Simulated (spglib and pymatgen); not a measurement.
```cif
data_Fe2Ge8Sm4
_chemical_formula_sum 'Sm4 Fe2 Ge8'
_space_group_name_H-M_alt 'Amm2'
_space_group_IT_number 38
_space_group_name_Hall 'A 2 -2'
_cell_length_a 4.22374
_cell_length_b 4.26714
_cell_length_c 15.81247
_cell_angle_alpha 90.000
_cell_angle_beta 90.000
_cell_angle_gamma 90.000
loop_
_atom_site_label
_atom_site_type_symbol
_atom_site_symmetry_multiplicity
_atom_site_Wyckoff_symbol
_atom_site_fract_x
_atom_site_fract_y
_atom_site_fract_z
_atom_site_occupancy
Sm1 Sm 2 a 0.00000 0.00000 0.89683 1
Sm2 Sm 2 b 0.50000 0.50000 0.60062 1
Fe1 Fe 2 a 0.00000 0.00000 0.69563 1
Ge1 Ge 2 a 0.00000 0.00000 0.54829 1
Ge2 Ge 2 b 0.50000 0.50000 0.94183 1
Ge3 Ge 2 a 0.00000 0.00000 0.25712 1
Ge4 Ge 2 b 0.50000 0.50000 0.25368 1
```

What layers does a cut along (001) meet, and what is the surface unit cell?

Surface mesh 4.224 Å × 4.267 Å, angle 90.0°, area 18.02 Å². The stacking repeats (up to a lateral shift) every 7.906 Å. Layers (atoms within 0.1 Å grouped), per mesh:

```
layer  height (Å)  atoms  gap to next (Å)
-----  ----------  -----  ---------------
1            0.00     Sm             0.71
2            0.71     Ge             1.68
3            2.39     Ge             0.83
4            3.22     Sm             1.50
5            4.72     Fe             0.95
6            5.67    Ge2             2.24
```

The structure is the DFT-relaxed one (GGA, GGA+U or r2SCAN) of Materials Project entry mp-1219389. Analysis: spglib and pymatgen, 0.01 Å.
